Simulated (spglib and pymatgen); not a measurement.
LaIr2: cubic, a = 7.7095 Å, b = 7.7095 Å, c = 7.7095 Å, α = 90.00°, β = 90.00°, γ = 90.00°.

Question: Give the spacings of the planes (2 3 -1) and (-2 1 3) and the angle between them.

Answer: d(2 3 -1) = 2.060 Å, d(-2 1 3) = 2.060 Å, angle between normals 106.6°; both lie in the zone [5 -2 4].

Question: Give the spacings of the planes (1 1 -2) and (-1 2 3) and the angle between them.

Answer: d(1 1 -2) = 3.147 Å, d(-1 2 3) = 2.060 Å, angle between normals 123.1°; both lie in the zone [7 -1 3].

Question: Give the spacings of the planes (323) and (1 -2 2) and the angle between them.

Answer: d(323) = 1.644 Å, d(1 -2 2) = 2.570 Å, angle between normals 69.2°; both lie in the zone [10 -3 -8].

Coordinates from mp-1463 of the Materials Project (computed, not measured). (spglib and pymatgen; tolerance 0.01 Å.)
